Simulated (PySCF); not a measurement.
Gas-phase reaction: 2 SiCl₃F + F₂ + SiF₂ → 3 SiCl₂F₂

Computed with PySCF and rigid-rotor harmonic-oscillator thermochemistry at 1 bar. † marks an energy on the PBE0/def2-TZVP geometry and frequencies; other levels use their own. CCSD(T) freezes the core. All species are closed-shell singlets. B3LYP is the form with VWN-RPA correlation. CCSD(T) isn't extrapolated to the basis-set limit; its ΔH°(298 K) is -905.8 kJ in def2-SVP and -966.8 kJ in def2-TZVPP. The harmonic model lacks anharmonicity and excited electronic states, which grow with temperature; levels with a mode under 35 cm⁻¹ are left out.

```
level                ΔE electronic, kJ  ΔH°(298 K), kJ  ΔS°(298 K), J/K  ΔG°(800 K), kJ
-------------------  -----------------  --------------  ---------------  --------------
B3LYP/def2-TZVP†                  -948            -939             -153            -817
BLYP/def2-TZVP†                   -896            -886             -153            -765
CCSD(T)/def2-TZVPP†               -976            -967             -153            -845
HF/def2-TZVP†                    -1051           -1041             -153            -920
M06-2X/def2-TZVP†                -1004            -994             -153            -873
PBE/def2-TZVP†                    -910            -900             -153            -779
PBE0/def2-QZVP†                   -970            -960             -153            -839
PBE0/def2-TZVP                    -964            -955             -153            -833
```
ΔH° is lowest at HF/def2-TZVP† and highest at BLYP/def2-TZVP†. No reference value is set beside these.
